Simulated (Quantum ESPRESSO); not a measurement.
Field gradients of Rb$_{2}$NaScCl$_{6}$ from a PBE PAW density (pw.x of a modified build of Quantum ESPRESSO, JTH datasets) with the all-electron reconstruction of Petrilli and co-workers, 30 Ha, k-mesh 4×4×4 through Γ:

```yaml
crystal:
  lattice:
    - [0.00000, 5.19068, 5.19068]
    - [5.19068, 0.00000, 5.19068]
    - [5.19068, 5.19068, 0.00000]
  atoms:
    - { symbol: Rb, position: [0.75000, 0.75000, 0.75000] }
    - { symbol: Rb, position: [0.25000, 0.25000, 0.25000] }
    - { symbol: Na, position: [0.50000, 0.50000, 0.50000] }
    - { symbol: Sc, position: [0.00000, 0.00000, 0.00000] }
    - { symbol: Cl, position: [0.76058, 0.23942, 0.23942] }
    - { symbol: Cl, position: [0.23942, 0.76058, 0.76058] }
    - { symbol: Cl, position: [0.23942, 0.76058, 0.23942] }
    - { symbol: Cl, position: [0.76058, 0.23942, 0.76058] }
    - { symbol: Cl, position: [0.23942, 0.23942, 0.76058] }
    - { symbol: Cl, position: [0.76058, 0.76058, 0.23942] }
```
The cell comes from the Materials Project (a computed structure). It is Rb2NaScCl6 in Fm-3m; whether this form has been observed was not checked. Stability against distortions was not tested. The run has no spin polarisation.

Vzz is the sum of three terms, each taken along its main axis: the smooth valence density, the ions (nucleus and frozen core) with the augmentation charges of all other spheres, and the all-electron minus smooth density in the atom's own sphere. The split hangs on the datasets.  Cores are frozen. Against all-electron runs on small test molecules, this scheme's |Vzz| missed by −3 to −9 % on Cl.

```csv
site,smooth valence density,ions and other spheres,own sphere,Vzz (a.u.)
"Cl (atoms 5, 6, 7, 8, 9, 10)",-0.156,0.187,___,___
```

### Question
Complete the blanks.

### Answer

- Cl (atoms 5, 6, 7, 8, 9, 10), own sphere: 0.510
- Cl (atoms 5, 6, 7, 8, 9, 10), Vzz (a.u.): 0.541
